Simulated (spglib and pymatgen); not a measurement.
```cif
data_Cl2Nd2Te2
_chemical_formula_sum 'Nd2 Te2 Cl2'
_space_group_name_H-M_alt 'P4/nmm :1'
_space_group_IT_number 129
_space_group_name_Hall 'P 4ab 2ab -1ab'
_cell_length_a 4.48077
_cell_length_b 4.48077
_cell_length_c 8.21278
_cell_angle_alpha 90.000
_cell_angle_beta 90.000
_cell_angle_gamma 90.000
loop_
_space_group_symop_operation_xyz
  'x, y, z'
  '-y+1/2, x+1/2, z'
  '-x, -y, z'
  'y+1/2, -x+1/2, z'
  'x+1/2, -y+1/2, -z'
  '-y, -x, -z'
  '-x+1/2, y+1/2, -z'
  'y, x, -z'
  '-x+1/2, -y+1/2, -z'
  'y, -x, -z'
  'x+1/2, y+1/2, -z'
  '-y, x, -z'
  '-x, y, z'
  'y+1/2, x+1/2, z'
  'x, -y, z'
  '-y+1/2, -x+1/2, z'
loop_
_atom_site_label
_atom_site_type_symbol
_atom_site_symmetry_multiplicity
_atom_site_Wyckoff_symbol
_atom_site_fract_x
_atom_site_fract_y
_atom_site_fract_z
_atom_site_occupancy
Nd1 Nd 2 c 0.50000 0.00000 0.23949 1
Te1 Te 2 c 0.00000 0.50000 0.36411 1
Cl1 Cl 2 a 0.00000 0.00000 0.00000 1
```

How many optical modes are there at Γ, of which symmetry, and which show in IR and Raman spectra?

Point group 4/mmm, 6 atoms in the primitive cell, 18 modes. Γ = 2A1g + B1g + 3Eg + 3A2u + 3Eu. Acoustic: A2u + Eu. IR active: 2A2u + 2Eu. Raman active: 2A1g + B1g + 3Eg. Silent: none. (Labels as in phonopy's character tables, standard setting.)

Coordinates from mp-1018818 of the Materials Project (computed, not measured). By spglib and pymatgen, symprec 0.01 Å.
